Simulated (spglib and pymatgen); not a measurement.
Space group I4/mmm (No. 139); a = b = 3.240 Å, c = 10.080 Å, α = β = γ = 90.00°

| atom | site | symmetry | x | y | z |
|---|---|---|---|---|---|
| Mg | 4e | 4mm | 0.0000 | 0.0000 | 0.3528 |
| Pd | 2a | 4/mmm | 0.0000 | 0.0000 | 0.0000 |

Q: Do the factor-group analysis of the Γ-point phonons.

A: Point group 4/mmm, 3 atoms in the primitive cell, 9 modes. Γ = A1g + Eg + 2A2u + 2Eu. Acoustic: A2u + Eu. IR active: A2u + Eu. Raman active: A1g + Eg. Silent: none. (Labels as in phonopy's character tables, standard setting.)

Coordinates from mp-1185771 of the Materials Project (computed, not measured). (spglib and pymatgen; tolerance 0.01 Å.)
